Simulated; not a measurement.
Input (HF/aug-cc-pV(Q+d)Z):
A basis named .json is the Basis Set Exchange file of that set.

Input for the program:
```yaml
crystal:
  periodic: [false, false, false]
  atoms:
    - {symbol: C, position_ang: [-0.74683774, -0.53630046, -0.36925849]}
    - {symbol: C, position_ang: [0.72524677, -0.23913095, -0.16123619]}
    - {symbol: F, position_ang: [1.08082480, 0.95417159, -0.65747389]}
    - {symbol: F, position_ang: [1.45009288, -1.18144474, -0.80347790]}
    - {symbol: F, position_ang: [1.07505339, -0.27012860, 1.13233755]}
    - {symbol: Cl, position_ang: [-1.78840833, 0.65674822, 0.44347427]}
    - {symbol: H, position_ang: [-0.96299791, -1.52088423, 0.03624024]}
    - {symbol: H, position_ang: [-0.95825438, -0.51463125, -1.43480674]}
basis:
  gaussian:
    orbitals: aug-cc-pV_Q+d_Z.json
hamiltonian:
  xc: hf
total_charge: 1
magnetization: {spin_polarized: true, initial_magnetization: 1}
```

Output:

```
Functional definition: HF
integrals: 1.23 GiB planned
2004 factors; their error is unknown
mean field: 4.48 GiB planned
mean field evaluation 1: about -22702.1730 eV, gradient 4.1e1 eV
mean field evaluation 2: about -22706.6332 eV, gradient 2.5e1 eV
mean field evaluation 4: about -22708.3164 eV, gradient 1.6e0 eV
mean field evaluation 8: about -22708.3563 eV, gradient 9.5e-2 eV
mean field evaluation 16: about -22708.6192 eV, gradient 1.9e-5 eV
mean field evaluation 32: about -22708.5094 eV, gradient 1.4e0 eV
mean field evaluation 64: about -22708.5796 eV, gradient 2.1e-1 eV
mean field evaluation 96: about -22708.3563 eV, gradient 9.6e-2 eV
mean field -22708.61921838 eV, -834.5263638204 hartree, gradient 5.5e-6 eV, S^2 0.762852; 3 other end points of the search recorded, 0 dependent functions left out
reference -22708.61921838 eV, -834.5263638204 hartree; 29, 28 occupied and 552, 553 virtual orbitals, 2004 factors
Total energy: -22708.61921838 eV, -834.5263638204 hartree
```

This state (charge 1, doublet) is run at the relaxed geometry of the species with charge 0 and multiplicity 1.
